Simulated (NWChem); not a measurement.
Isomers of C4H6OS, each optimised at PBE0/def2-SVP with NWChem, gas phase unless a solvent is named. Flexible species stand in one conformer each, which need not be the lowest.  Relative energies count from the lowest isomer at each level and are electronic, without zero-point energy, on those geometries.

A: C=C1SCOC1
B: C1CCSC1=O
C: S1COC=C1C
D: C(/C)=C1/SCO1

```
quantity                                                        A     B     C     D
------------------------------------------------------------  ---  ----  ----  ----
relative energy, PBE0/def2-SVP (kcal/mol)                     ___   0.0  31.9  45.6
relative energy, PBE/def2-TZVP (kcal/mol)                     ___   0.0  31.2  43.9
relative energy, B3LYP/def2-TZVP (kcal/mol)                   ___   0.0  29.8  43.0
orbital gap (eV), PBE0/def2-SVP                               ___  6.85  6.00  5.65
SMD solvation free energy in water, PBE0/def2-SVP (kcal/mol)  ___  -4.7  -1.9  -1.7
```

Question: Complete the blanks.

Answer: 
- relative energy, PBE0/def2-SVP (kcal/mol), A: 35.4
- relative energy, PBE/def2-TZVP (kcal/mol), A: 34.6
- relative energy, B3LYP/def2-TZVP (kcal/mol), A: 32.7
- orbital gap (eV), PBE0/def2-SVP, A: 6.39
- SMD solvation free energy in water, PBE0/def2-SVP (kcal/mol), A: -2.8
